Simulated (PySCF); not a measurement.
Gas-phase reaction: 2 Sb(CH3)3 ⇌ 2 SbH3 + 6 H + 3 C2H2 (acetylene)

Method: PySCF energies (xtb for GFN2) plus ideal-gas RRHO corrections (1 bar). † marks an energy on the PBE0/def2-TZVP geometry and frequencies; other levels use their own. Open shells (unrestricted): H (multiplicity 2); the rest are closed-shell singlets. GFN2 has no spin-polarisation term. Sb: scalar-relativistic def2 core potential, no spin-orbit coupling.

GFN2-xTB gives ΔH°(298 K) = 2382 kJ.

Problem. What do LDA/def2-TZVP†, ωB97X-V/def2-TZVP†, PBE/def2-TZVP† give?

Solution. LDA/def2-TZVP†: 2463 kJ; ωB97X-V/def2-TZVP†: 2258 kJ; PBE/def2-TZVP†: 2182 kJ. For scale, ΔH°(298 K) is 2382 kJ at this level, 2222 kJ at ωB97M-V/def2-TZVP†, and runs from 1792 to 2463 kJ over the 16 levels computed († marks an energy on the PBE0/def2-TZVP geometry).
